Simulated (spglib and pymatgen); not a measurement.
## BiPd3 in Fm-3m

Space group Fm-3m (No. 225); a = 6.526 Å, b = 6.526 Å, c = 6.526 Å, α = 90.00°, β = 90.00°, γ = 90.00°

```csv
atom,site,symmetry,x,y,z
Bi,4b,m-3m,0.5000,0.5000,0.5000
Pd,8c,-43m,0.2500,0.2500,0.2500
Pd,4a,m-3m,0.0000,0.0000,0.0000
```

In the conventional cell, repeated periodically, the Bi atom at (0.5000, 0.5000, 0.5000) of the first cell is replaced by Sc; no atom relaxes.

Question: What space group results, and how do the sites split?

Answer: Cubic, point group m-3m (order 48, from 48), Pearson symbol cP16. (No energy is implied.) Sites in one of the equivalent settings:

Space group Pm-3m (No. 221); a = 6.5262 Å, b = 6.5262 Å, c = 6.5262 Å, α = 90.00°, β = 90.00°, γ = 90.00°

```
atom  site  symmetry       x       y       z
----  ----  --------  ------  ------  ------
Bi      3d    4/mm.m  0.0000  0.0000  0.5000
Pd      8g       .3m  0.2500  0.2500  0.2500
Pd      1a      m-3m  0.0000  0.0000  0.0000
Sc      1b      m-3m  0.5000  0.5000  0.5000
Pd      3c    4/mm.m  0.0000  0.5000  0.5000
```

Coordinates from mp-1227285 of the Materials Project (computed, not measured). Worked out with spglib and pymatgen to 0.01 Å.
